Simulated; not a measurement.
## Effort and miss along a sweep of kpoints.mp_grid.grid: YbH2ClO2 (P1, 12 atoms in the cell)

Cell: a = 6.1730 Å, b = 3.5258 Å, c = 6.5410 Å, α = 90.00°, β = 105.39°, γ = 90.00°.

Method of the run: LDA (PW92), default PAW files made with PBE (plane waves).

Base settings: basis.ecutwfc = 420 eV; kpoints.mp_grid.grid = 3 4 2; hamiltonian.xc = lda; hamiltonian.pseudopotentials = {kind: paw} (the program's default PAW files); magnetization.spin_polarized = true; scf.occupations.method = fermi_dirac; scf.occupations.width = 0.1 eV.

Misses are taken against the tightest run, 5 8 4, which need not be fully converged itself. The energy is the free energy per atom.

The count of work is k-points × plane waves × bands × iterations; it is no time, and leaves out set-up, grids and terms that scale otherwise. Core times come from one kind of shared machine and are given to one figure; runs under 30 s give none.

The starting cell comes from a database of published, mostly measured structures (it also holds non-ambient and calculated ones), without a prior relaxation at this level. Its atoms were displaced at random from the sites of space group no. 11. The magnetic order is the one reached from the typed start; others were not searched systematically. With U or open f shells several self-consistent states can exist. The f electrons are in the valence without U or exact exchange, which can misplace them near the Fermi level. Spin-orbit terms, which matter for f shells, are left out. In the base run, with a pressure of about -4 GPa the cell is away from its equilibrium volume at this level. In the base run, forces exceed 1 eV/Å. The program's pressure includes its estimate of the finite-basis (Pulay) stress. Without a gap this mesh is coarse (it stands for a supercell whose shortest vector is 13 Å).

| kpoints.mp_grid.grid | energy less reference (meV/atom) | pressure less reference (GPa) | largest difference in the force on any atom (eV/Å) | count of work / reference | core time / reference (rough) |
|---|---|---|---|---|---|
| 1 1 1 | 347.00 | 5.52 | 1.194 | 0.010 | – |
| 1 2 1 | 36.88 | 0.35 | 0.429 | 0.027 | – |
| 2 2 2 | 19.79 | 0.52 | 0.052 | 0.091 | – |
| 2 3 2 | 2.28 | 0.09 | 0.025 | 0.098 | 0.08 |
| 2 4 2 | 0.52 | 0.04 | 0.014 | 0.15 | 0.1 |
| 3 4 2 | 0.42 | 0.02 | 0.012 | 0.17 | 0.1 |
| 3 4 3 | 0.24 | 0.02 | 0.004 | 0.25 | 0.3 |
| 3 5 3 | -0.04 | 0.01 | 0.002 | 0.30 | 0.3 |
| 4 6 4 | 0.00 | 0.00 | 0.001 | 0.63 | 0.7 |
| 5 8 4 | 0.00 | 0.00 | 0.000 | 1.0 | 1 |

Coarsest setting among those run that, with all tighter ones, holds the energy within 2 meV/atom of the reference: 2 4 2, off by 0.52 meV/atom; it needs 0.15 of the reference's count of work and about 0.1 of the reference's time.

The step from 2 3 2 to 3 5 3: it takes the miss in the energy from 2.3 to 0.04 meV/atom, for 3.1 times the count of work and roughly 4 times the time.

Keys are those of the program.
